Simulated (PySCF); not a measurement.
Gas-phase reaction: SnCl4 + 3 H ⇌ SnH3Cl + 3 Cl

Method: PySCF energies (xtb for GFN2) plus ideal-gas RRHO corrections (1 bar). † marks an energy on the PBE0/def2-TZVP geometry and frequencies; other levels use their own. MP2 freezes the core. Open shells (unrestricted): H (multiplicity 2), Cl (multiplicity 2, electronic degeneracy 6); the rest are closed-shell singlets. GFN2 has no spin-polarisation term. Spin-orbit splitting is ignored; it lowers the true energy and changes the entropy of Cl. Sn: scalar-relativistic def2 core potential, no spin-orbit coupling. SnH3Cl: computed as isolated molecules; such fragments, hydroxides, amides, oligomers or adducts are transient or little studied in the gas. MP2 isn't extrapolated to the basis-set limit; its ΔH°(298 K) is 214.8 kJ in def2-SVP and 256.2 kJ in def2-TZVPP. The harmonic model lacks anharmonicity and excited electronic states, which grow with temperature; levels with a mode under 35 cm⁻¹ are left out. Soft modes under 120 cm⁻¹ make the harmonic entropy rough for SnCl4.

ΔH° and ΔS° at 298 K: BLYP/def2-TZVP† 150 kJ, 69 J/K; GFN2-xTB 34 kJ, 56 J/K; HF/def2-TZVP† 110 kJ, 69 J/K; M06-2X/def2-TZVP† 239 kJ, 69 J/K; MP2/def2-TZVPP† 256 kJ, 69 J/K.

Question: With the heat capacities included, give log10 K (1 bar) at 500, 600, 800, 2000, 2500 K from BLYP/def2-TZVP†, GFN2-xTB, HF/def2-TZVP†, M06-2X/def2-TZVP†, MP2/def2-TZVPP†.

Answer: 
```tsv
T (K)	BLYP/def2-TZVP†	GFN2-xTB	HF/def2-TZVP†	M06-2X/def2-TZVP†	MP2/def2-TZVPP†
500	-12.3	-0.9	-8.1	-21.6	-23.4
600	-9.8	-0.4	-6.4	-17.5	-19.1
800	-6.8	0.1	-4.2	-12.6	-13.7
2000	-1.7	0.8	-0.6	-4.0	-4.4
2500	-1.0	0.9	-0.2	-2.9	-3.2
```
